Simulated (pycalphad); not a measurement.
## Effect of Fe content in Al-Fe

All values are pycalphad results on the COST 507 light-alloy database (1999) (1 atm), not direct measurements. The data set is of 1999 and partly superseded. Amounts are mole fractions of atoms.

```json
[
 {"alloy": "Al-0.06Fe (at.%)", "liquidus (°C)": "660", "first solid": "FCC_A1", "solidus (°C)": "654", "phases at 677 °C": "LIQUID 1.00"},
 {"alloy": "Al-0.11Fe (at.%)", "liquidus (°C)": "660", "first solid": "FCC_A1", "solidus (°C)": "654", "phases at 677 °C": "LIQUID 1.00"},
 {"alloy": "Al-0.16Fe (at.%)", "liquidus (°C)": "659", "first solid": "FCC_A1", "solidus (°C)": "654", "phases at 677 °C": "LIQUID 1.00"},
 {"alloy": "Al-0.22Fe (at.%)", "liquidus (°C)": "659", "first solid": "FCC_A1", "solidus (°C)": "654", "phases at 677 °C": "LIQUID 1.00"},
 {"alloy": "Al-0.88Fe (at.%)", "liquidus (°C)": "654", "first solid": "FCC_A1", "solidus (°C)": "654", "phases at 677 °C": "LIQUID 1.00"}
]
```

FCC_A1 is fcc.
